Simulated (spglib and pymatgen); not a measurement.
ZrRh₃ structure problem

ZrRh3 has the cubic space group Pm-3m (No. 221), the Cu3Au type structure, Pearson symbol cP4. Cell: a = b = c = 3.9341 Å, α = β = γ = 90.00°. Zr on 1a is surrounded by 12 Rh at 2.782 Å and 6 Zr at 3.934 Å. Rh on 3c is coordinated by 8 Rh at 2.782 Å and 4 Zr at 2.782 Å (cuboctahedral). (Neighbours: up to the widest gap in distance over summed covalent radii, below 1.35, at either atom.)

Q: List the strongest reflections for neutron radiation (λ = 1.5401 Å).

A: Simulated powder pattern, neutron, λ = 1.5401 Å (kinematic, ideal powder, no thermal factors, coherent scattering alone; the 30 strongest lines at most, above 1 %, up to 2θ = 90°):

| 2θ (°) | d (Å) | I/Imax (%) | hkl |
|---|---|---|---|
| 39.64 | 2.271 | 99 | (111) |
| 46.09 | 1.967 | 57 | (200) |
| 67.23 | 1.391 | 63 | (220) |
| 80.96 | 1.186 | 100 | (311) |
| 85.38 | 1.136 | 32 | (222) |

The structure is the DFT-relaxed one (GGA, GGA+U or r2SCAN) of Materials Project entry mp-229. Worked out with spglib and pymatgen to 0.01 Å.
